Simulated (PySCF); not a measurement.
C₃H₈O, charge +1, doublet, at a GFN2-xTB geometry (a state made from the parent by changing its charge; the spin is typed, not shown lowest). Base run: PySCF with B3LYP/3-21G.

Geometry (Å):
```xyz
12

C     -1.1169     0.9145    -0.1827
C     -0.0060    -0.1055    -0.2302
C      1.4218     0.3801     0.0253
O     -0.2300    -1.2933     0.3852
H     -0.8573     1.8085    -0.7431
H     -1.3027     1.2009     0.8582
H     -2.0615     0.5229    -0.5659
H      0.1025    -0.3432    -1.3357
H      1.4880     0.6548     1.0837
H      2.1537    -0.4144    -0.1233
H      1.6715     1.2350    -0.5952
H     -1.1472    -1.4530     0.6655
```
Charge +1, spin multiplicity 2.
Orbitals are unrestricted.
All else is at PySCF's defaults.

Each row names what was changed in the base input (with any setting that the change needs).

```
change                                      E (Eh)  HOMO (eV)  <S^2>
--------------------------------------  ----------  ---------  -----
base                                    -192.93540     -14.97  0.754
functional = scan                       -192.84537     -14.11  0.755
functional = pbe0; dispersion = d4      -192.70984     -15.24  0.754
functional = m06l                       -192.92255     -13.90  0.753
functional = pw6b95                     -193.15613     -15.32  0.754
functional = x3lyp                      -192.84089     -15.03  0.754
functional = camb3lyp                   -192.82467     -16.64  0.755
functional = lda,vwn                    -191.27489     -13.48  0.751
functional = wb97x                      -192.87613     -17.64  0.754
functional = pbe0; dispersion = d3zero  -192.70904     -15.24  0.754
functional = bhandhlyp                  -192.80531     -16.64  0.758
functional = pbe; dispersion = d4       -192.69425     -13.60  0.752
functional = pbe; dispersion = d3bj     -192.69617     -13.60  0.752
```

Total energies compare only within one method and basis.

Open shells are given as the SCF converged; they aren't shown to be the lowest states, and a large step between rows can be another state.
